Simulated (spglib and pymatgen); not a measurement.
Gd3BBr3 in I4₁32

Space group I4₁32 (No. 214); a = 11.3841 Å, b = 11.3841 Å, c = 11.3841 Å, α = 90.00°, β = 90.00°, γ = 90.00°

```
atom  site  symmetry       x       y       z
----  ----  --------  ------  ------  ------
Gd     24g       ..2  0.1048  0.3548  0.1250
B       8a       .32  0.1250  0.1250  0.1250
Br     24h       ..2  0.1171  0.1329  0.6250
```

**Question.** How many optical modes are there at Γ, of which symmetry, and which show in IR and Raman spectra?

**Answer.** Point group 432, 28 atoms in the primitive cell, 84 modes. Γ = 2A1 + 5A2 + 7E + 12T1 + 9T2. Acoustic: T1. IR active: 11T1. Raman active: 2A1 + 7E + 9T2. Silent: 5A2. (Labels as in phonopy's character tables, standard setting.)

**Question.** Can this crystal be polar, piezoelectric or chiral, and how many independent tensor components has it?

**Answer.** 
- Point group = 432
- Centre of inversion = no
- Chiral (Sohncke) group = yes
- Spontaneous polarisation = forbidden
- Dielectric tensor = 1 independent; non-zero ε11, ε22, ε33
- Piezoelectric tensor = all zero
- Elastic tensor = 3 independent; non-zero C11, C12, C13, C22, C23, C33, C44, C55, C66

(Cartesian frame: a along x, b in the xy plane; Voigt indices.)

Structure: Materials Project mp-1212672, relaxed with DFT. By spglib and pymatgen, symprec 0.01 Å.
